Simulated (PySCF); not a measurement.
Gas-phase reaction: 4 H₂SiO = SiO₂ + c-Si₃H₆ + 2 OH

Energies from PySCF, thermal terms from the rigid-rotor harmonic-oscillator model, ideal gas at 1 bar. † marks an energy on the PBE0/def2-TZVP geometry and frequencies. Open shells (unrestricted): OH (multiplicity 2); the rest are closed-shell singlets. Spin-orbit splitting is ignored; it lowers the true energy and changes the entropy of OH. H₂SiO, c-Si₃H₆: computed as isolated molecules; such fragments, hydroxides, amides, oligomers or adducts are transient or little studied in the gas.

M06-2X/def2-TZVP† gives ΔH°(298 K) = 451 kJ.

Task: What do ωB97X-V/def2-TZVP†, r2SCAN/def2-TZVP†, HF/def2-TZVP† give?

Result: ωB97X-V/def2-TZVP†: 430 kJ; r2SCAN/def2-TZVP†: 407 kJ; HF/def2-TZVP†: 278 kJ. For scale, ΔH°(298 K) is 451 kJ at this level, 457 kJ at ωB97M-V/def2-TZVP†, and runs from 243 to 1341 kJ over the 20 levels computed.
